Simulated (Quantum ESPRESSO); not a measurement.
## Electric field gradients in K2LiYCl6 (changed cell)

```
K2LiYCl6
1.0
    0.00000     5.25325     5.09721
    5.25325     0.00000     5.09721
    5.25325     5.25325     0.00000
K Li Y Cl
2 1 1 6
Direct
  0.75000   0.75000   0.75000
  0.25000   0.25000   0.25000
  0.50000   0.50000   0.50000
  0.00000   0.00000   0.00000
  0.74960   0.25040   0.25040
  0.25040   0.74960   0.74960
  0.25040   0.74960   0.25040
  0.74960   0.25040   0.74960
  0.25631   0.25631   0.74369
  0.74369   0.74369   0.25631
```
The cell was made here from a computed Materials Project entry: strained by -2 % along the cube axis and by +1 % across it, atoms relaxed (PBE without dispersion, pw.x of a modified build of Quantum ESPRESSO, symmetry kept). The parent is K2LiYCl6 in Fm-3m; whether this form has been observed was not checked. Stability against distortions was not tested. The run has no spin polarisation.

Principal values are ordered |Vxx| ≤ |Vyy| ≤ |Vzz|, η = (Vxx − Vyy)/Vzz, and C_Q = eQVzz/h is given by its size. Cores are frozen. Against all-electron runs on small test molecules, this scheme's |Vzz| missed by −3 to −9 % on Cl. Y had no test against all-electron runs.

Quadrupole moments taken as inputs (sizes, barn, from the tables of PySCF and pymatgen): ³⁹K 0.0585, ⁷Li 0.0401, ³⁵Cl 0.0817.

Problem. What do the calculations give at each independent site (field gradients by PBE PAW (JTH datasets; density from pw.x of Quantum ESPRESSO, gradients reconstructed from it by a script), 25 Ha, k-mesh 4×4×4 through Γ)?

Solution. 
| site | site symmetry | Vzz (10²¹ V/m²) | η_Q | ∣C_Q∣ (MHz) |
|---|---|---|---|---|
| K (atoms 1, 2) | -4m2 | under 0.2 | – | under 0.27 (³⁹K) |
| Li (atom 3) | 4/mmm | under 0.2 | – | under 0.19 (⁷Li) |
| Y (atom 4) | 4/mmm | -0.52 | 0.00 | – |
| Cl1 (atoms 5, 6, 7, 8) | m2m | 3.96 | 0.13 | 7.82 (³⁵Cl) |
| Cl2 (atoms 9, 10) | 4mm | 4.19 | 0.00 | 8.27 (³⁵Cl) |
